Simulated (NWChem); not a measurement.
```tsv
	SMILES	formula	geometry optimised at
A	O=CSC	C2H4OS	PBE-D3(BJ)/def2-SVP
B	O=[C](O)[GeH2][Cl]	CH3ClGeO2	PBE0/def2-SVP
C	[NH2][Ga]([F])[Br]	GaNH2BrF	PBE0/def2-SVP
D	[CH3][AlH][GeH3]	CH7AlGe	PBE0/def2-SVP
```

### Question
Rank by dipole moment, lowest first, as NWChem gives it at B3LYP/pcseg-1. Flexible species stand in one conformer each, which need not be the lowest.

### Answer
B (0.83 D), D (1.24 D), A (1.55 D), C (2.96 D)
